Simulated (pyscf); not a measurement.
A first-order saddle from PySCF, ωB97X-D3(BJ)/def2-SVP:

```xyz
13

Si    -1.8493     0.8747     0.3386
O     -0.1072     0.4098     0.3571
Si     0.6256    -0.2666    -1.0443
H     -1.9075     0.3971    -1.1090
H     -2.8130    -0.0653     0.9613
H     -2.1728     2.3101     0.1516
H      2.0302    -0.5017    -0.6213
H     -0.0467    -1.5420    -1.3845
H      0.5624     0.7129    -2.1538
H     -0.3422     1.2007     2.5125
F     -1.4262     1.3900     2.1821
H      0.4633     0.5767     1.3206
F      0.7432     0.8831     2.4632
```
Charge 0, spin multiplicity 1.

Surface: singlet, charge 0. Lowest wavenumbers (cm⁻¹): 680i, 49, 87, 153, 193.

### Question
Which two sides does it connect, and which bonds change?

### Answer
H₃Si–O–SiH₃ (SMILES [SiH3]O[SiH3]) + HF (SMILES F) + HF (SMILES F) <-> F–SiH₃ (SMILES F[SiH3]) + HO–SiH₃ (SMILES O[SiH3]) + HF (SMILES F), a multi-bond step read from left to right: O–Si, F–H, F–H broken and F–Si, H–O, F–H formed. At ωB97M-D3(BJ)/def2-TZVP it lies -1.0 kcal/mol from the left side and +5.5 kcal/mol from the right (each side as separated species at their lowest minima found). On the reactant side the descent ends in a bound adduct, 15.5 kcal/mol under the separated species and 14.4 kcal/mol under the saddle at ωB97X-D3(BJ)/def2-TZVP. On the product side the descent ends in an adduct with a O–Si contact, 0.3 kcal/mol under the separated species and 4.2 kcal/mol under the saddle at ωB97X-D3(BJ)/def2-TZVP. At ωB97M-D3(BJ) the saddle lies under the separated reactants, which points to a path from their complex (located at ωB97X-D3(BJ) alone). What is counted as broken (O–Si) persists as a longer contact in the product adduct; parting that adduct is a step of its own. This is the saddle that the search found; another between the same sides may lie lower.
